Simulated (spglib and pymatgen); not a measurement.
Space group Cmcm (No. 63); a = 3.078 Å, b = 9.824 Å, c = 10.148 Å, α = β = γ = 90.00°

| atom | site | symmetry | x | y | z |
|---|---|---|---|---|---|
| Ca | 4c | m2m | 0.0000 | 0.3798 | 0.2500 |
| Ti | 8f | m.. | 0.0000 | 0.1241 | 0.0646 |
| O | 8f | m.. | 0.0000 | 0.2330 | 0.6065 |
| O | 4c | m2m | 0.0000 | 0.0617 | 0.2500 |
| O | 4b | 2/m.. | 0.0000 | 0.5000 | 0.0000 |

**Question.** List all atoms of the conventional cell.

**Answer.** 28 atoms, in fractional coordinates:

| atom | x | y | z |
|---|---|---|---|
| Ca | 0.0000 | 0.3798 | 0.2500 |
| Ca | 0.0000 | 0.6202 | 0.7500 |
| Ca | 0.5000 | 0.1202 | 0.7500 |
| Ca | 0.5000 | 0.8798 | 0.2500 |
| Ti | 0.0000 | 0.1241 | 0.0646 |
| Ti | 0.0000 | 0.1241 | 0.4354 |
| Ti | 0.0000 | 0.8759 | 0.5646 |
| Ti | 0.0000 | 0.8759 | 0.9354 |
| Ti | 0.5000 | 0.3759 | 0.5646 |
| Ti | 0.5000 | 0.3759 | 0.9354 |
| Ti | 0.5000 | 0.6241 | 0.0646 |
| Ti | 0.5000 | 0.6241 | 0.4354 |
| O | 0.0000 | 0.2330 | 0.6065 |
| O | 0.0000 | 0.2330 | 0.8935 |
| O | 0.0000 | 0.7670 | 0.1065 |
| O | 0.0000 | 0.7670 | 0.3935 |
| O | 0.5000 | 0.2670 | 0.1065 |
| O | 0.5000 | 0.2670 | 0.3935 |
| O | 0.5000 | 0.7330 | 0.6065 |
| O | 0.5000 | 0.7330 | 0.8935 |
| O | 0.0000 | 0.0617 | 0.2500 |
| O | 0.0000 | 0.9383 | 0.7500 |
| O | 0.5000 | 0.4383 | 0.7500 |
| O | 0.5000 | 0.5617 | 0.2500 |
| O | 0.0000 | 0.5000 | 0.0000 |
| O | 0.0000 | 0.5000 | 0.5000 |
| O | 0.5000 | 0.0000 | 0.0000 |
| O | 0.5000 | 0.0000 | 0.5000 |

Structure: Materials Project mp-3463, relaxed with DFT. Analysis: spglib and pymatgen, 0.01 Å.
